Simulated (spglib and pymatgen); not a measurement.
```cif
data_Al24Si8Tb48
_chemical_formula_sum 'Tb48 Al24 Si8'
_space_group_name_H-M_alt 'I4/mcm'
_space_group_IT_number 140
_space_group_name_Hall '-I 4 2c'
_cell_length_a 11.62493
_cell_length_b 11.62493
_cell_length_c 15.33487
_cell_angle_alpha 90.000
_cell_angle_beta 90.000
_cell_angle_gamma 90.000
loop_
_atom_site_label
_atom_site_type_symbol
_atom_site_symmetry_multiplicity
_atom_site_Wyckoff_symbol
_atom_site_fract_x
_atom_site_fract_y
_atom_site_fract_z
_atom_site_occupancy
Tb1 Tb 32 m 0.19585 0.06408 0.13421 1
Tb2 Tb 8 h 0.16893 0.33107 0.00000 1
Tb3 Tb 8 g 0.00000 0.50000 0.14845 1
Al1 Al 8 h 0.38040 0.11960 0.00000 1
Al2 Al 16 l 0.17818 0.32182 0.20457 1
Si1 Si 4 c 0.00000 0.00000 0.00000 1
Si2 Si 4 a 0.00000 0.00000 0.25000 1
```

Task: List the strongest reflections for Cu Kα radiation (λ = 1.54184 Å).

Result: Simulated powder pattern, Cu Kα, λ = 1.54184 Å (kinematic, ideal powder, no thermal factors, no anomalous dispersion; the 30 strongest lines at most, above 1 %, up to 2θ = 90°):

```csv
2θ (°),d (Å),I/Imax (%),hkl
23.20,3.834,38,(004)
24.21,3.676,27,(310)
24.42,3.645,34,(213)
26.90,3.315,16,(312)
27.88,3.200,11,(204)
28.28,3.155,22,(321)
31.92,2.803,21,(224)
32.28,2.773,91,(411)
32.68,2.740,37,(330)
32.84,2.727,36,(323)
33.78,2.653,100,(314)
33.94,2.642,19,(215)
34.50,2.599,18,(420)
35.11,2.556,15,(006)
36.39,2.469,24,(413)
38.89,2.316,11,(404)
40.60,2.222,9.2,(325)
45.62,1.989,12,(523)
47.43,1.917,15,(008)
48.72,1.869,11,(336)
49.60,1.838,10,(620)
50.36,1.812,11,(327)
52.93,1.730,29,(417)
53.19,1.722,9.1,(631)
53.57,1.711,11,(543)
55.44,1.657,26,(624)
55.93,1.644,19,(710)+(550)
61.36,1.511,19,(714)+(554)
64.96,1.436,9.7,(741)+(811)
66.01,1.415,9.8,(3 1 10)
```

Structure: Materials Project mp-17652, relaxed with DFT. Worked out with spglib and pymatgen to 0.01 Å.
